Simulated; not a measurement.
# Offsets and T(E) for BeTe/ZnS, part 2 of 3

Is the second crystal in BeTe/ZnS a barrier for electrons, for holes, or both? The lead is BeTe zinc blende(111) and the layer set into it ZnS zinc blende(111), on a common net of side 3.854 Å (-3.7 % and +0.0 % against typed lattice constants near PBE's). Layer spacings come from each crystal relaxed along the normal on that net, and the joins take bond lengths estimated from both crystals. The first steps treat the bulk crystals alone. r2SCAN has lattice constants of its own, so the true strain differs.

r2SCAN DFT, plane waves, PAW files (the session's first sound run).

So far, slowest decay in the lead, at its filling level (Å⁻¹): step 6 (transmission through the layer, stack BeTe 12 / ZnS 2 …) 0.159.

## (7) Transmission through the layer, stack BeTe 12 / ZnS 4, barrier thickness 6.53 Å

System of this step: BeTe (12) / ZnS (4). The cell holds 16 atoms: 6 Te, 6 Be, 2 S and 2 Zn. Its edges and angles: a = 3.854 Å, b = 3.854 Å, c = 26.153 Å, α = 85.8°, β = 94.2°, γ = 120.0°. Regions: 0: BeTe, 12 atoms (6 Te and 6 Be); 1: ZnS, 4 atoms (2 S and 2 Zn). The structure's axis is c.

A thicker layer on the same net, with the same lead.

The input, input.yaml:

```yaml
crystal:
  lattice:
    - [3.854, 0.0, 0.0]
    - [-1.927, 3.3376619062, 0.0]
    - [-1.927, 1.1125539687, 26.0579762903]
  atoms:
    - { symbol: Te, position: [0.0, 0.0, 0.0] }
    - { symbol: Be, position: [0.3444611129, 0.6555388871, 0.0333833388] }
    - { symbol: Te, position: [0.3757154964, 0.6242845036, 0.1271464891] }
    - { symbol: Be, position: [0.7201766093, 0.2798233907, 0.1605298279] }
    - { symbol: Te, position: [0.7514309928, 0.2485690072, 0.2542929783] }
    - { symbol: Be, position: [0.0958921057, -0.0958921057, 0.2876763171] }
    - { symbol: Te, position: [0.1271464891, -0.1271464891, 0.3814394674] }
    - { symbol: Be, position: [0.4716076021, 0.5283923979, 0.4148228062] }
    - { symbol: Te, position: [0.5028619855, 0.4971380145, 0.5085859566] }
    - { symbol: Be, position: [0.8473230985, 0.1526769015, 0.5419692954] }
    - { symbol: Te, position: [0.8785774819, 0.1214225181, 0.6357324457] }
    - { symbol: Be, position: [0.2230385948, -0.2230385948, 0.6691157845] }
    - { symbol: S, position: [0.2498421545, -0.2498421545, 0.7495264635] }
    - { symbol: Zn, position: [0.5927956563, 0.4072043437, 0.7783869688] }
    - { symbol: S, position: [0.6226956654, 0.3773043346, 0.8680869961] }
    - { symbol: Zn, position: [0.9656491671, 0.0343508329, 0.8969475013] }
kpoints:
  mp_grid: { grid: [8, 8, 1] }
scf:
  occupations: { method: fixed }
  max_iter: 120
hamiltonian:
  xc: r2scan
output:
  eigenvalues: true
  transmission:
    leads: [[5, 7]]
    kpoints: [[0.0, 0.0], [0.0, 0.5]]
    e_range: [-1.5, 4.0]
    de: 0.07
  write_potential: true
  write_density: true
  volumetric_format: npy
  elf: true
```

Command:

```bash
$ dft run input.yaml --threads 4 --pin off --max-ram 10240MiB --backend cpu --events-out ev --progress --plain --runs-dir out
```

Elapsed: 45 s, on 4 threads of Arm Neoverse V2, shared host; peak memory 1.9 GiB.

Numbers from this step:

```yaml
free_energy: -51001.2073 eV
fermi_energy: 7.755 eV
gap_on_the_k_mesh: 1.788 eV
potential_step_in_the_lower_lead: 36 meV
```

One spin. Table of transmission, mean over the listed wavevectors by energy, zero at the highest filled level on the SCF mesh:

energy (eV), transmission, mean over the listed wavevectors and a bar:
```
    -1.50      0.336 ############
    -1.29      0.297 ##########
    -1.15      0.268 #########
    -0.94      0.211 #######
    -0.73      0.135 #####
    -0.59      0.073 ###
    -0.38      0.006 
    -0.17      0.005 
    -0.03      0.002 
     0.04      0.001 
     0.18      0.000 
     0.39      0.000 
     0.60      0.000 
     0.74      0.000 
     0.95      0.000 
     1.16      0.000 
     1.30      0.000 
     1.51      0.000 
     1.72      0.000 
     1.86      0.000 
     2.07      0.214 #######
     2.28      0.415 ##############
     2.42      0.491 #################
     2.63      0.300 ##########
     2.84      0.044 ##
     3.05      0.410 ##############
     3.19      0.530 ##################
     3.40      0.705 #########################
     3.61      0.820 #############################
     3.75      0.859 ##############################
     3.82      0.862 ##############################
     3.96      0.377 #############
```

ELF in the ca plane at fractional y = 0.000, with atoms of Te and Zn within 0.2 Å of it. It is the smooth field of the valence electrons, not physical close to the nuclei.

Ten even steps from '0' (0.01) to '9' (0.87), each cell a mean:
```
01564000011100014789974356666752000134422587
35663001345421246778984123455420001356522797
67852124678853466656774000111100002467522697
77631246799974576555674000122210001245422577
33211357899963476556774113566652000123321246
55531246788852357778984356656664000012221012
78852013455421125789964686433565100122210000
56763000111100002455203886301465100123210001
12564000000000000121003986312465100112221024
01454000000000001356523786545664000013321357
```
Columns run along c (16.0 Å, from fractional 0.00 to 0.61 of the cell), rows up along a (3.9 Å). Atoms in or near the plane, at fractional coordinates: Te at (0.00, 0.00).

Electrostatic potential energy in the ca plane at fractional y = 0.000, with atoms of Te and Zn within 0.2 Å of it. With pseudopotentials it is smooth inside the atoms' cores, unlike the true potential.

Values in eV, 6 rows by 16 columns, each cell a mean:
```
  1   7  11  11  11  11   6   4   9   5   5  11  11   6  -2   3
  0  10  10   7   7   9  -7   0  11  11  11  11  11   4  -8   3
  9   9   9   5   5   8  -9  -1  11  10   9  11  11   8   6   9
  8  10  10   8   9  10   4   4   8  -1  -5   9  11  10  11  11
 -4   9  11  11  11  11   8 -10   2  -1   1   7  11  11  11  11
  5   5  11  11  12  12   8 -10   3  -4  -4   9  11  10   9   9
```
Columns run along c (16.0 Å, from fractional 0.00 to 0.61 of the cell; values clipped at the 3rd and 97th percentile), rows up along a (3.9 Å). Atoms in or near the plane, at fractional coordinates: Te at (0.00, 0.00).

Valence density in the ca plane at fractional y = 0.000, with atoms of Te and Zn within 0.2 Å of it. It is the smooth field of the valence electrons, not physical close to the nuclei.

Ten steps, logarithmic in the rise over the least value, from '0' (0 e/Å³) to '9' (23 e/Å³), each cell a mean:
```
21100000011101123565310000000000002699522257
10000000011111124676310000000000001466311235
00000000011111123565310000000000001122100112
00000000011100112333210001110000001110000001
11000000000000001122110012221000001110000000
22110000000000000111110122322100001110000000
54210000000000000011101122322100001110000011
75310000000000000011110112221000001111100123
75210000000000001122110001110000001233211236
43210000000000012233210000000000001588422258
```
Columns run along c (16.0 Å, from fractional 0.39 to 1.00 of the cell), rows up along a (3.9 Å). Atoms in or near the plane, at fractional coordinates: Zn at (0.90, 0.97).

At the listed wavevectors the lead's channels close after +0.04 eV and open again at +2.07 eV (grid energies). At +2.27 eV, 0.2 eV over the upper of these grid energies, the mean transmission is 0.41, and at -0.16 eV it is 0.0044. In the worse lead the potential repeats within 36 meV, which the program flags as too much for a lead, so a field runs through the lead, as a polar stacking gives, or the lead is short.

## (8) Transmission through the layer, stack BeTe 12 / ZnS 6, barrier thickness 9.62 Å

System of this step: BeTe (12) / ZnS (6). The cell holds 18 atoms: 6 Te, 6 Be, 3 S and 3 Zn. Its edges and angles: a = 3.854 Å, b = 3.854 Å, c = 29.147 Å, α = 90.0°, β = 90.0°, γ = 120.0°. Regions: 0: BeTe, 12 atoms (6 Te and 6 Be); 1: ZnS, 6 atoms (3 S and 3 Zn). The structure's axis is c.

The input, input.yaml:

```yaml
crystal:
  lattice:
    - [3.854, 0.0, 0.0]
    - [-1.927, 3.3376619062, 0.0]
    - [0.0, 0.0, 29.1474238371]
  atoms:
    - { symbol: Te, position: [0.0, 0.0, 0.0] }
    - { symbol: Be, position: [0.3333333333, 0.6666666667, 0.0298449103] }
    - { symbol: Te, position: [0.3333333333, 0.6666666667, 0.1136697438] }
    - { symbol: Be, position: [0.6666666667, 0.3333333333, 0.1435146541] }
    - { symbol: Te, position: [0.6666666667, 0.3333333333, 0.2273394876] }
    - { symbol: Be, position: [0.0, 0.0, 0.2571843979] }
    - { symbol: Te, position: [0.0, 0.0, 0.3410092313] }
    - { symbol: Be, position: [0.3333333333, 0.6666666667, 0.3708541417] }
    - { symbol: Te, position: [0.3333333333, 0.6666666667, 0.4546789751] }
    - { symbol: Be, position: [0.6666666667, 0.3333333333, 0.4845238855] }
    - { symbol: Te, position: [0.6666666667, 0.3333333333, 0.5683487189] }
    - { symbol: Be, position: [0.0, 0.0, 0.5981936292] }
    - { symbol: S, position: [0.0, 0.0, 0.6700812711] }
    - { symbol: Zn, position: [0.3333333333, 0.6666666667, 0.6958827404] }
    - { symbol: S, position: [0.3333333333, 0.6666666667, 0.7760751169] }
    - { symbol: Zn, position: [0.6666666667, 0.3333333333, 0.8018765862] }
    - { symbol: S, position: [0.6666666667, 0.3333333333, 0.8820689627] }
    - { symbol: Zn, position: [0.0, 0.0, 0.907870432] }
kpoints:
  mp_grid: { grid: [8, 8, 1] }
scf:
  occupations: { method: fixed }
  max_iter: 120
hamiltonian:
  xc: r2scan
output:
  eigenvalues: true
  transmission:
    leads: [[5, 7]]
    kpoints: [[0.0, 0.0], [0.0, 0.5]]
    e_range: [-1.5, 4.0]
    de: 0.07
  write_potential: true
  write_density: true
  volumetric_format: npy
```

Run time: 30 s. Hardware: 4 threads; peak memory 1.9 GiB.

One spin. The transmission, mean over the listed wavevectors by energy, zero at the highest filled level on the SCF mesh:

```csv
energy (eV),"transmission, mean over the listed wavevectors"
-1.50,0.258
-1.36,0.222
-1.22,0.185
-1.08,0.146
-0.94,0.108
-0.73,0.0550
-0.59,0.0246
-0.45,2.8e-4
-0.31,2.4e-4
-0.17,1.6e-4
-0.03,6.3e-5
0.11,0
0.25,0
0.39,0
0.60,0
0.74,0
0.88,0
1.02,0
1.16,0
1.30,0
1.44,0
1.58,0
1.72,0
1.86,0
2.07,0.0951
2.21,0.254
2.35,0.469
2.42,0.489
2.49,0.410
2.63,0.137
2.77,0.389
2.91,0.281
3.05,0.292
3.19,0.361
3.40,0.412
3.54,0.522
3.68,0.572
3.82,0.592
3.96,0.475
```

At the listed wavevectors the lead's channels close after +0.04 eV and open again at +2.07 eV (grid energies). At +2.27 eV, 0.2 eV over the upper of these grid energies, the mean transmission is 0.35, and at -0.16 eV it is 1.5e-4. In the worse lead the potential repeats within 39 meV, which the program flags as too much for a lead, so a field runs through the lead, as a polar stacking gives, or the lead is short.

## (9) Transmission through the layer, stack BeTe 12 / ZnS 8, barrier thickness 12.71 Å

System of this step: BeTe (12) / ZnS (8). The cell holds 20 atoms: 6 Te, 6 Be, 4 S and 4 Zn. Its edges and angles: a = 3.854 Å, b = 3.854 Å, c = 32.314 Å, α = 93.4°, β = 86.6°, γ = 120.0°. Regions: 0: BeTe, 12 atoms (6 Te and 6 Be); 1: ZnS, 8 atoms (4 S and 4 Zn). The structure's axis is c.

The input, input.yaml:

```yaml
crystal:
  lattice:
    - [3.854, 0.0, 0.0]
    - [-1.927, 3.3376619062, 0.0]
    - [1.927, -1.1125539687, 32.2368713839]
  atoms:
    - { symbol: Te, position: [0.0, 0.0, 0.0] }
    - { symbol: Be, position: [0.3243384339, 0.6756615661, 0.0269846984] }
    - { symbol: Te, position: [0.2990746304, 0.7009253696, 0.1027761088] }
    - { symbol: Be, position: [0.6234130643, 0.3765869357, 0.1297608071] }
    - { symbol: Te, position: [0.5981492608, 0.4018507392, 0.2055522175] }
    - { symbol: Be, position: [-0.0775123053, 0.0775123053, 0.2325369159] }
    - { symbol: Te, position: [-0.1027761088, 0.1027761088, 0.3083283263] }
    - { symbol: Be, position: [0.2215623251, 0.7784376749, 0.3353130247] }
    - { symbol: Te, position: [0.1962985217, 0.8037014783, 0.411104435] }
    - { symbol: Be, position: [0.5206369555, 0.4793630445, 0.4380891334] }
    - { symbol: Te, position: [0.4953731521, 0.5046268479, 0.5138805438] }
    - { symbol: Be, position: [-0.1802884141, 0.1802884141, 0.5408652422] }
    - { symbol: S, position: [-0.2019544906, 0.2019544906, 0.6058634717] }
    - { symbol: Zn, position: [0.1236025881, 0.8763974119, 0.6291922357] }
    - { symbol: S, position: [0.0994335638, 0.9005664362, 0.7016993086] }
    - { symbol: Zn, position: [0.4249906425, 0.5750093575, 0.7250280725] }
    - { symbol: S, position: [0.4008216182, 0.5991783818, 0.7975351455] }
    - { symbol: Zn, position: [-0.2736213031, 0.2736213031, 0.8208639094] }
    - { symbol: S, position: [-0.2977903274, 0.2977903274, 0.8933709823] }
    - { symbol: Zn, position: [0.0277667513, 0.9722332487, 0.9166997462] }
kpoints:
  mp_grid: { grid: [8, 8, 1] }
scf:
  occupations: { method: fixed }
  max_iter: 120
hamiltonian:
  xc: r2scan
output:
  eigenvalues: true
  dos: { projected: true, e_range: [-5, 7], de: 0.05 }
  transmission:
    leads: [[5, 7]]
    kpoints: [[0.0, 0.0], [0.0, 0.5]]
    e_range: [-1.5, 4.0]
    de: 0.07
  write_potential: true
  write_density: true
  volumetric_format: npy
checkpoint:
  write: b8.run
  compress: false
  write_wavefunctions: false
```

It took 68 s on 4 threads; peak memory 2.6 GiB.

One spin. The transmission, mean over the listed wavevectors by energy, zero at the highest filled level on the SCF mesh:

```csv
energy (eV),"transmission, mean over the listed wavevectors"
-1.50,0.210
-1.36,0.159
-1.22,0.115
-1.08,0.0796
-0.94,0.0517
-0.73,0.0222
-0.59,0.00900
-0.45,1.2e-5
-0.31,9.7e-6
-0.17,5.7e-6
-0.03,2.0e-6
0.11,0
0.25,0
0.39,0
0.60,0
0.74,0
0.88,0
1.02,0
1.16,0
1.30,0
1.44,0
1.58,0
1.72,0
1.86,0
2.07,0.0388
2.21,0.166
2.35,0.470
2.42,0.490
2.49,0.425
2.63,0.399
2.70,0.473
2.77,0.445
2.91,0.346
2.98,0.510
3.05,0.376
3.19,0.284
3.40,0.475
3.54,0.591
3.68,0.640
3.82,0.656
3.96,0.472
```

At the listed wavevectors the lead's channels close after +0.04 eV and open again at +2.07 eV (grid energies). At +2.27 eV, 0.2 eV over the upper of these grid energies, the mean transmission is 0.29, and at -0.16 eV it is 5.4e-6. In the worse lead the potential repeats within 41 meV, which the program flags as too much for a lead, so a field runs through the lead, as a polar stacking gives, or the lead is short.

## (10) The series together

Times are for 4 threads of Arm Neoverse V2, shared host. The runs compared:

```csv
no.,barrier thickness (Å),potential step in the lower lead (meV),time,memory (GiB)
1,3.44,29.5,32 s,1.7
2,6.53,36,45 s,1.9
3,9.62,38.9,30 s,1.9
4,12.71,40.9,68 s,2.6
```

The runs together. The transmission, mean over the listed wavevectors by energy, zero at the highest filled level on the SCF mesh:

```csv
energy (eV),3.44,6.53,9.62,12.71
-1.5000,0.513,0.336,0.258,0.210
-1.2200,0.397,0.283,0.185,0.115
-1.0100,0.385,0.232,0.127,0.0647
-0.7300,0.372,0.135,0.0550,0.0222
-0.5200,0.225,0.0380,0.0112,0.00388
-0.2400,0.142,0.00559,2.1e-4,7.9e-6
-0.0300,0.0607,0.00196,6.3e-5,2.0e-6
0.2500,0,0,0,0
0.5300,0,0,0,0
0.7400,0,0,0,0
1.0200,0,0,0,0
1.2300,0,0,0,0
1.5100,0,0,0,0
1.7200,0,0,0,0
2.0000,0,0,0,0
2.2800,0.464,0.415,0.365,0.312
2.4200,0.479,0.491,0.489,0.490
2.4900,0.450,0.468,0.410,0.425
2.7700,0.273,0.136,0.389,0.445
2.9800,0.539,0.333,0.278,0.510
3.2600,0.500,0.581,0.387,0.327
3.4700,0.845,0.753,0.482,0.548
3.7500,0.929,0.859,0.586,0.652
3.8200,0.910,0.862,0.592,0.656
```

## (11) Band offsets

This step: Band offsets by the line-up of averaged potentials, r2SCAN DFT, plane waves, PAW files.

The middles of both crystals in the thickest stack are taken as bulk-like. The averaged potential there ties each bulk run's band edges to one scale.

The input, align.yaml:

```yaml
offset:
  left: { bulk: { run: BeTe.run }, window: [5.682, 12.192], period: 3.3132 }
  right: { bulk: { run: ZnS.run }, window: [22.994, 27.229], period: 3.0894 }
  interface: { run: b8.run, axis: 3 }
```

Command:

```bash
$ dft align-bands align.yaml -- --threads 4 --pin off
```

Wall time 0.07 s (4 threads).

This step gave:

```yaml
valence_band_offset: -1.456 eV
conduction_band_offset: -0.8606 eV
line_up_of_the_mean_potentials: -2.156 eV
climb_of_the_potential_across_the_left_window: 0.07437 eV
climb_of_the_potential_across_the_right_window: -0.02821 eV
```

The valence offset is -1.46 eV. The program warns that the averaged potential varies by up to 0.074 eV inside a window, over its limit of 0.03 eV, so these middles are not quite bulk-like. The climbs have opposite signs, a built-in field, so the offset depends on where the windows lie. By hand: the valence edge lies +1.415 eV from the mean potential in the first crystal and +2.115 eV in the second, and the means differ by -2.156 eV across the join, so the offset is (+2.115) − (+1.415) + (-2.156) = -1.456 eV.

## (12) The alignment as a diagram

This step: Band alignment, r2SCAN DFT, plane waves, PAW files.

No new run: the edges on one scale.

The band alignment (eV, zero at the valence edge of the left side):

```csv
,conduction bottom,valence top
BeTe (r2SCAN),1.97,0.00
ZnS (r2SCAN),1.11,-1.46
```

## (13) Relaxing the interfaces

This step: r2SCAN DFT, plane waves, PAW files.

The stack is relaxed at a fixed cell, since the spacings at the joins were only estimated. The total length stays as laid. The atoms in the middle of the lead are held.

Changes to input.yaml since step 9:

```diff
@@ -33,16 +33,7 @@
   xc: r2scan
+relax:
+  f_tol: 0.03
+  max_steps: 40
+  constraints: [{ sites: [2, 3, 4, 5, 6, 7, 8, 9] }]
 output:
-  eigenvalues: true
-  dos: { projected: true, e_range: [-5, 7], de: 0.05 }
-  transmission:
-    leads: [[5, 7]]
-    kpoints: [[0.0, 0.0], [0.0, 0.5]]
-    e_range: [-1.5, 4.0]
-    de: 0.07
-  write_potential: true
-  write_density: true
-  volumetric_format: npy
-checkpoint:
-  write: b8.run
-  compress: false
-  write_wavefunctions: false
+  forces: true
```

Command:

```bash
$ dft run input.yaml --threads 4 --pin off --max-ram 10240MiB --backend cpu --events-out ev --progress --plain --runs-dir out
```

Elapsed: 2.2 min, on 4 threads; peak memory 2.5 GiB.

The steps of the relaxation:

```csv
step,energy less that of the first step (eV),largest force component (eV/Å)
1,0.0000,0.1923
2,-0.0014,0.1891
3,-0.0062,0.0147
4,-0.0062,0.0148
```

The atoms that moved most (Å):

```csv
atom,dx,dy,dz,length
Zn20,0.000,0.000,0.042,0.042
S19,0.000,0.000,0.033,0.033
Zn18,0.000,0.000,0.031,0.031
S17,0.000,0.000,0.028,0.028
Zn16,0.000,0.000,0.026,0.026
S15,0.000,0.000,0.023,0.023
Be12,0.000,0.000,0.023,0.023
Zn14,0.000,0.000,0.022,0.022
```

This step gave:

- free energy: -59468.1049 eV
- Fermi energy: 7.603 eV

The largest force component on a free atom ends at 0.015 eV/Å.

## (14) T(E) with relaxed joins, stack BeTe 12 / ZnS 8, barrier thickness 12.71 Å

This step: r2SCAN DFT, plane waves, PAW files; ballistic transmission by layer matching, the first crystal as both leads.

T(E) again on the relaxed positions.

The input, input.yaml:

```yaml
crystal:
  lattice:
    - [3.854, 0.0, 0.0]
    - [-1.927, 3.3376619062, 0.0]
    - [1.927, -1.1125539687, 32.2368713839]
  atoms:
    - { symbol: Te, position: [5.9068e-06, -5.9068e-06, -1.70995e-05] }
    - { symbol: Be, position: [0.3243495416, 0.6756504584, 0.0269520663] }
    - { symbol: Te, position: [0.2990746304, 0.7009253696, 0.1027761088] }
    - { symbol: Be, position: [0.6234130643, 0.3765869357, 0.1297608071] }
    - { symbol: Te, position: [0.5981492608, 0.4018507392, 0.2055522175] }
    - { symbol: Be, position: [-0.0775123053, 0.0775123053, 0.2325369159] }
    - { symbol: Te, position: [-0.1027761088, 0.1027761088, 0.3083283263] }
    - { symbol: Be, position: [0.2215623251, 0.7784376749, 0.3353130247] }
    - { symbol: Te, position: [0.1962985217, 0.8037014783, 0.411104435] }
    - { symbol: Be, position: [0.5206369555, 0.4793630445, 0.4380891334] }
    - { symbol: Te, position: [0.4954206872, 0.5045793128, 0.5137396772] }
    - { symbol: Be, position: [-0.1805217974, 0.1805217974, 0.5415673751] }
    - { symbol: S, position: [-0.202168813, 0.202168813, 0.6065101787] }
    - { symbol: Zn, position: [0.1233781058, 0.8766218942, 0.6298695135] }
    - { symbol: S, position: [0.0991937129, 0.9008062871, 0.7024225733] }
    - { symbol: Zn, position: [0.4247203902, 0.5752796098, 0.7258426135] }
    - { symbol: S, position: [0.4005344446, 0.5994655554, 0.7983999383] }
    - { symbol: Zn, position: [-0.2739372972, 0.2739372972, 0.8218149392] }
    - { symbol: S, position: [-0.2981330266, 0.2981330266, 0.8944011785] }
    - { symbol: Zn, position: [0.0273299535, 0.9726700465, 0.9180120109] }
kpoints:
  mp_grid: { grid: [8, 8, 1] }
scf:
  occupations: { method: fixed }
  max_iter: 120
hamiltonian:
  xc: r2scan
output:
  eigenvalues: true
  dos: null
  transmission:
    leads: [[5, 7]]
    kpoints: [[0.0, 0.0], [0.0, 0.5]]
    e_range: [-1.5, 4.0]
    de: 0.07
  write_potential: true
  write_density: true
  volumetric_format: npy
checkpoint:
  write: relaxed.run
  compress: false
  write_wavefunctions: false
```

Run time: 66 s. Hardware: 4 threads; peak memory 2.6 GiB.

Numbers from this step:

```
gap on the k-mesh                : 1.539 eV
potential step in the lower lead : 51.6 meV
```

One spin. The transmission, mean over the listed wavevectors by energy, zero at the highest filled level on the SCF mesh:

```csv
energy (eV),"transmission, mean over the listed wavevectors"
-1.5000,0.207
-1.2200,0.113
-1.0100,0.0650
-0.7300,0.0224
-0.5200,1.3e-5
-0.2400,5.7e-6
-0.0300,8.1e-7
0.2500,0
0.5300,0
0.7400,0
1.0200,0
1.2300,0
1.5100,0
1.7200,0
2.0000,0.00932
2.2800,0.259
2.4200,0.496
2.4900,0.419
2.7700,0.462
2.9100,0.533
2.9800,0.527
3.2600,0.335
3.4700,0.552
3.7500,0.660
3.8200,0.705
```

At the listed wavevectors the lead's channels close after -0.03 eV and open again at +2.00 eV (grid energies). At +2.20 eV, 0.2 eV over the upper of these grid energies, the mean transmission is 0.12, and at -0.23 eV it is 5.5e-6. In the worse lead the potential repeats within 52 meV, which the program flags as too much for a lead, so a field runs through the lead, as a polar stacking gives, or the lead is short.

[end of part 2 of 3]

[Logs are printed without paths, hosts, clocks, repeated set-up lines and the standing remarks that a program may print on its own settings, such as how far it seeks lower states.]

[Hosts, paths, dates, database ids (printed as entryN), source tags and the programs' standing remarks are cut or masked in the printed files.]
